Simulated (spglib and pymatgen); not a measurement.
Simulated powder pattern, Cu Kα1, λ = 1.54056 Å (kinematic, ideal powder, no thermal factors, no anomalous dispersion; the 14 strongest lines at most, above 1 %, up to 2θ = 90°):

```json
[
 {"2θ (°)": "21.66", "I/Imax (%)": "21"},
 {"2θ (°)": "26.60", "I/Imax (%)": "39"},
 {"2θ (°)": "31.96", "I/Imax (%)": "24"},
 {"2θ (°)": "32.86", "I/Imax (%)": "62"},
 {"2θ (°)": "37.28", "I/Imax (%)": "43"},
 {"2θ (°)": "37.55", "I/Imax (%)": "65"},
 {"2θ (°)": "38.07", "I/Imax (%)": "100"},
 {"2θ (°)": "40.58", "I/Imax (%)": "20"},
 {"2θ (°)": "44.06", "I/Imax (%)": "35"},
 {"2θ (°)": "44.77", "I/Imax (%)": "30"},
 {"2θ (°)": "52.90", "I/Imax (%)": "19"},
 {"2θ (°)": "56.84", "I/Imax (%)": "19"},
 {"2θ (°)": "62.15", "I/Imax (%)": "17"},
 {"2θ (°)": "63.24", "I/Imax (%)": "16"}
]
```

### Question
To which candidate does the pattern belong?
(A) Dy(NiB)2, C2/c (No. 15), a = 8.3694 Å, b = 5.2416 Å, c = 6.8074 Å, α = γ = 90.00°, β = 126.87°
(B) Si2Ni6B, P-62m (No. 189), a = b = 6.0719 Å, c = 2.8154 Å, α = β = 90.00°, γ = 120.00°
(C) Ni(BW)2, Immm (No. 71), a = 3.1922 Å, b = 4.5474 Å, c = 7.0663 Å, α = β = γ = 90.00°
(D) DySiNi4, Cmmm (No. 65), a = 5.0100 Å, b = 8.0930 Å, c = 3.9113 Å, α = β = γ = 90.00°

### Answer
A, Dy(NiB)2, C2/c (No. 15), a = 8.3694 Å, b = 5.2416 Å, c = 6.8074 Å, α = γ = 90.00°, β = 126.87°

Other candidates: Ni(BW)2, DFT-relaxed, Materials Project mp-1070761; DySiNi4, DFT-relaxed, Materials Project mp-1077126; Si2Ni6B, DFT-relaxed, Materials Project mp-4720.

Coordinates from mp-1079900 of the Materials Project (computed, not measured). By spglib and pymatgen, symprec 0.01 Å.
